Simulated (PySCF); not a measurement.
Gas-phase reaction: 3 B2O2 + (HBO2)3 = 3 B2O3 + B3O3H3

Method: PySCF energies (xtb for GFN2) plus ideal-gas RRHO corrections (1 bar). The comparison is the NASA 1993 polynomial table, which mixes measured and estimated data. After a fit of one offset per element over all species, the range-separated, M06-2X, PBE0/def2-QZVP and CCSD(T)/def2-TZVPP enthalpies, where run, lie to one side of the table for B3O3H3 (+31 kJ/mol): a fault of the table's entry, another state or a shared error of the levels is possible; this was not checked at source. S°(298 K) at PBE0/def2-TZVP differs from the NASA 1993 table for (HBO2)3 (+10 J/mol/K); whether the harmonic model or the table's entry is off was not settled. † marks an energy on the PBE0/def2-TZVP geometry and frequencies; other levels use their own. CCSD(T) freezes the core. All species are closed-shell singlets. CCSD(T) isn't extrapolated to the basis-set limit. The harmonic model lacks anharmonicity and excited electronic states, which grow with temperature; levels with a mode under 35 cm⁻¹ are left out. Internal rotation in (HBO2)3 is treated as a harmonic vibration of one conformer, which makes the entropy rough. Soft modes under 120 cm⁻¹ make the harmonic entropy rough for B2O3. The table's entry may be an old estimate for B2O2, (HBO2)3, B2O3, B3O3H3 (not checked at source). Warning, large T1 diagnostic: B2O2 (CCSD(T)/def2-SVP†). Warning, point group unlike the PBE0 one: B2O3 (GFN2-xTB).

```tsv
level	ΔH°(298 K), kJ	minus table	ΔG°(2500 K), kJ
table	-85.5	-	-189.5
BLYP/def2-TZVP†	-78.2	7.3	-129.2
CCSD(T)/def2-SVP†	-33.3	52.2	-84.4
GFN2-xTB	-441.1	-355.6	-505.6
M06-2X/def2-TZVP†	-120.6	-35.1	-171.6
PBE0/def2-TZVP	-68.2	17.3	-119.3
LDA/def2-TZVP†	-60.8	24.7	-111.9
```
